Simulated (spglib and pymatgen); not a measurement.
K₇Ta(SO₄)₆: a form to analyse

A powder of K₇Ta(SO₄)₆ is trigonal.

Simulated powder pattern, Cu Kα, λ = 1.54184 Å (kinematic, ideal powder, no thermal factors, no anomalous dispersion; the 18 strongest lines at most, above 1 %, up to 2θ = 90°):

```json
[
 {"2θ (°)": "11.65", "I/Imax (%)": "58"},
 {"2θ (°)": "11.72", "I/Imax (%)": "30"},
 {"2θ (°)": "16.55", "I/Imax (%)": "36"},
 {"2θ (°)": "20.25", "I/Imax (%)": "9.6"},
 {"2θ (°)": "20.29", "I/Imax (%)": "24"},
 {"2θ (°)": "26.27", "I/Imax (%)": "55"},
 {"2θ (°)": "26.36", "I/Imax (%)": "100"},
 {"2θ (°)": "31.16", "I/Imax (%)": "32"},
 {"2θ (°)": "31.26", "I/Imax (%)": "23"},
 {"2θ (°)": "35.67", "I/Imax (%)": "13"},
 {"2θ (°)": "39.37", "I/Imax (%)": "13"},
 {"2θ (°)": "41.26", "I/Imax (%)": "15"},
 {"2θ (°)": "42.94", "I/Imax (%)": "9.0"},
 {"2θ (°)": "43.26", "I/Imax (%)": "9.3"},
 {"2θ (°)": "49.77", "I/Imax (%)": "9.7"},
 {"2θ (°)": "52.59", "I/Imax (%)": "9.9"},
 {"2θ (°)": "52.68", "I/Imax (%)": "10"},
 {"2θ (°)": "54.26", "I/Imax (%)": "8.3"}
]
```

### Question
Index the lines and give the lattice centring and cell parameters.

### Answer
Centring R, a = b = 15.1894 Å, c = 9.2224 Å, α = β = 90.00°, γ = 120.00°. Lines: 11.65° (1 1 -2 0), 11.72° (1 0 -1 1), 16.55° (0 2 -2 1), 20.25° (3 0 -3 0), 20.29° (2 1 -3 1)+(3 -1 -2 1), 26.27° (1 3 -4 1)+(4 -3 -1 1), 26.36° (1 2 -3 2)+(3 -2 -1 2), 31.16° (4 1 -5 0)+(1 4 -5 0), 31.26° (4 -1 -3 2)+(3 1 -4 2), 35.67° (3 0 -3 3)+(0 3 -3 3), 39.37° (5 1 -6 1)+(6 -1 -5 1), 41.26° (4 2 -6 2)+(6 -2 -4 2), 42.94° (2 5 -7 0)+(5 2 -7 0), 43.26° (3 -1 -2 4)+(2 1 -3 4), 49.77° (5 -2 -3 4)+(3 2 -5 4), 52.59° (5 3 -8 2)+(8 -3 -5 2), 52.68° (2 5 -7 3)+(7 -2 -5 3), 54.26° (6 -4 -2 4)+(2 4 -6 4). The structure behind the pattern has space group R-3, hexagonal axes (No. 148); the lines alone need not fix it.

Structure: Materials Project mp-17455, relaxed with DFT. Worked out with spglib and pymatgen to 0.01 Å.
